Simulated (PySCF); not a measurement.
Ligands exchanged one at a time, Al H-SiH3. Gas-phase values, no solvent. Strings in code marks are SMILES.

The LUMO from two functionals at the same geometries (B3LYP-D3(BJ)/def2-TZVP), both in PySCF: PBE-D3(BJ)/def2-TZVP and B3LYP-D3(BJ)/def2-TZVP. B3LYP has the VWN-RPA correlation part, as in Gaussian. 

| species | PBE-D3(BJ)/def2-TZVP (eV) | B3LYP-D3(BJ)/def2-TZVP (eV) |
|---|---|---|
| 0 of 3 H replaced by SiH3 (`[AlH3]`) | -2.52 | -1.97 |
| 1 of 3 H replaced by SiH3 | -2.87 | -2.30 |
| 2 of 3 H replaced by SiH3 | -3.16 | -2.58 |
| 3 of 3 H replaced by SiH3 (`[Al]([SiH3])([SiH3])[SiH3]`) | -3.35 | -2.78 |

Over these rows, drawn at random from the members with no instability flagged (it was tested for open shells, ions and some series alone), PBE minus B3LYP-D3(BJ): mean -0.57 eV, from -0.58 eV to -0.55 eV.
